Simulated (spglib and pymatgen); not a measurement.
Space group I4/mmm (No. 139); a = b = 4.5647 Å, c = 17.8525 Å, α = β = γ = 90.00°

| atom | site | symmetry | x | y | z |
|---|---|---|---|---|---|
| Nd | 4e | 4mm | 0.0000 | 0.0000 | 0.1799 |
| Nd | 4c | mmm. | 0.0000 | 0.5000 | 0.0000 |
| Sb | 4e | 4mm | 0.0000 | 0.0000 | 0.3619 |

In the conventional cell, repeated periodically, the Nd atom at (0.0000, 0.0000, 0.1799) of the first cell is removed; no atom relaxes.

**Question.** Give the symmetry of the changed crystal and its independent sites.

**Answer.** Tetragonal, point group 4mm (order 8, from 16), Pearson symbol tP11. Sites in one of the equivalent settings:

Space group P4mm (No. 99); a = b = 4.565 Å, c = 17.852 Å, α = β = γ = 90.00°

```json
[
 {"atom": "Nd", "site": "1b", "symmetry": "4mm", "x": "0.5000", "y": "0.5000", "z": "0.3201"},
 {"atom": "Nd", "site": "2c", "symmetry": "2mm.", "x": "0.0000", "y": "0.5000", "z": "0.0000"},
 {"atom": "Sb", "site": "1b", "symmetry": "4mm", "x": "0.5000", "y": "0.5000", "z": "0.1381"},
 {"atom": "Sb", "site": "1a", "symmetry": "4mm", "x": "0.0000", "y": "0.0000", "z": "0.3619"},
 {"atom": "Nd", "site": "1b", "symmetry": "4mm", "x": "0.5000", "y": "0.5000", "z": "0.6799"},
 {"atom": "Nd", "site": "1a", "symmetry": "4mm", "x": "0.0000", "y": "0.0000", "z": "0.8201"},
 {"atom": "Nd", "site": "2c", "symmetry": "2mm.", "x": "0.0000", "y": "0.5000", "z": "0.5000"},
 {"atom": "Sb", "site": "1a", "symmetry": "4mm", "x": "0.0000", "y": "0.0000", "z": "0.6381"},
 {"atom": "Sb", "site": "1b", "symmetry": "4mm", "x": "0.5000", "y": "0.5000", "z": "0.8619"}
]
```

The structure is the DFT-relaxed one (GGA, GGA+U or r2SCAN) of Materials Project entry mp-12049. By spglib and pymatgen, symprec 0.01 Å.
